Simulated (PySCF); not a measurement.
Gas-phase reaction: 2 GeH3 + 4 C3H4 (allene) → 2 CH3GeH3 + 5 C2H2 (acetylene)

Computed with PySCF (xtb for GFN2) and rigid-rotor harmonic-oscillator thermochemistry at 1 bar. † marks an energy on the PBE0/def2-TZVP geometry and frequencies; other levels use their own. MP2 freezes the core. 6-31G* has spherical d functions here. Open shells (unrestricted): GeH3 (multiplicity 2); the rest are closed-shell singlets. GFN2 has no spin-polarisation term. B3LYP is the form with VWN-RPA correlation. Ge: all electrons, no relativistic terms. GeH3: computed as isolated molecules; such fragments, hydroxides, amides, oligomers or adducts are transient or little studied in the gas. MP2 isn't extrapolated to the basis-set limit; its ΔH°(298 K) is 6.8 kJ in def2-SVP and -36.4 kJ in def2-TZVPP. The harmonic model lacks anharmonicity and excited electronic states, which grow with temperature; levels with a mode under 35 cm⁻¹ are left out. Internal rotation in CH3GeH3 is treated as a harmonic vibration of one conformer, which makes the entropy rough.

```
level               ΔE electronic, kJ  ΔH°(298 K), kJ  ΔS°(298 K), J/K  ΔG°(1000 K), kJ
------------------  -----------------  --------------  ---------------  ---------------
B3LYP/6-31G*                      200             184              120               44
B3LYP/def2-TZVP†                  121             109              110              -19
BLYP/def2-TZVP†                   121             109              110              -19
GFN2-xTB                           84              88              112              -40
HF/def2-TZVP†                     102              91              110              -37
M06-2X/def2-TZVP†                  93              82              110              -46
MP2/def2-SVP†                      18               7              110             -121
MP2/def2-TZVPP†                   -25             -36              110             -164
PBE/def2-SVP                      213             208              108               85
LDA/def2-TZVP†                    222             210              110               83
ωB97M-V/def2-TZVP†                 83              72              110              -56
```
ΔH° is lowest at MP2/def2-TZVPP† and highest at LDA/def2-TZVP†. No reference value is set beside these.
